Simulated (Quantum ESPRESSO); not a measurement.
**Cs$_{2}$KSbCl$_{6}$: field gradients at the nuclei**

```xyz
10
Lattice="0.0000 5.6948 5.6948 5.6948 0.0000 5.6948 5.6948 5.6948 0.0000" Properties=species:S:1:pos:R:3 pbc="T T T"
K      5.6948     5.6948     5.6948
Cs     8.5422     8.5422     8.5422
Cs     2.8474     2.8474     2.8474
Sb     0.0000     0.0000     0.0000
Cl     2.6668     5.6948     5.6948
Cl     8.7228     5.6948     5.6948
Cl     5.6948     2.6668     5.6948
Cl     5.6948     8.7228     5.6948
Cl     5.6948     5.6948     2.6668
Cl     5.6948     5.6948     8.7228
```
The cell comes from the Materials Project (a computed structure). It is Cs2KSbCl6 in Fm-3m; whether this form has been observed was not checked. Stability against distortions was not tested.

Computed: field gradients by PBE PAW (JTH datasets; density from pw.x of a modified build of Quantum ESPRESSO, gradients reconstructed from it by a script), 25 Ha, k-mesh 4×4×4 through Γ.

| site | site symmetry | Vzz (10²¹ V/m²) | η_Q | ∣C_Q∣ (MHz) |
|---|---|---|---|---|
| K (atom 1) | m-3m | 0 | – | 0 (³⁹K) |
| Cs (atoms 2, 3) | -43m | 0 | – | 0 (¹³³Cs) |
| Sb (atom 4) | m-3m | 0 | – | 0 (¹²¹Sb) |
| Cl (atoms 5, 6, 7, 8, 9, 10) | 4mm | 9.79 | 0.00 | 19.3 (³⁵Cl) |

Quadrupole moments taken as inputs (sizes, barn, from the tables of PySCF and pymatgen): ³⁹K 0.0585, ¹³³Cs 0.00343, ¹²¹Sb 0.543, ³⁵Cl 0.0817.

Principal values are ordered |Vxx| ≤ |Vyy| ≤ |Vzz|, η = (Vxx − Vyy)/Vzz, and C_Q = eQVzz/h is given by its size. Cores are frozen. Against all-electron runs on small test molecules, this scheme's |Vzz| missed by −3 to −9 % on Cl. Static lattice: thermal averaging is not included.
